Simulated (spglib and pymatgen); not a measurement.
Here is the system:

```xyz
3
Lattice="4.4130 0.0000 0.0000 -2.2065 3.8218 0.0000 0.0000 0.0000 3.5390" Properties=species:S:1:pos:R:3 pbc="T T T"
Ho     2.2065     1.2739     0.0000
Al     0.0000     0.0000     1.7695
Ga     0.0000     2.5479     1.7695
```

Q: Determine the space group and list the independent atoms.

A: Hexagonal, point group -6m2, Pearson symbol hP3; the primitive cell holds 3 atoms. Sites, in one of the equivalent choices of origin:

Space group P-6m2 (No. 187); a = b = 4.413 Å, c = 3.539 Å, α = β = 90.00°, γ = 120.00°

| atom | site | symmetry | x | y | z |
|---|---|---|---|---|---|
| Ho | 1e | -6m2 | 0.6667 | 0.3333 | 0.0000 |
| Al | 1b | -6m2 | 0.0000 | 0.0000 | 0.5000 |
| Ga | 1d | -6m2 | 0.3333 | 0.6667 | 0.5000 |

Coordinates from mp-1223788 of the Materials Project (computed, not measured). Analysis: spglib and pymatgen, 0.01 Å.
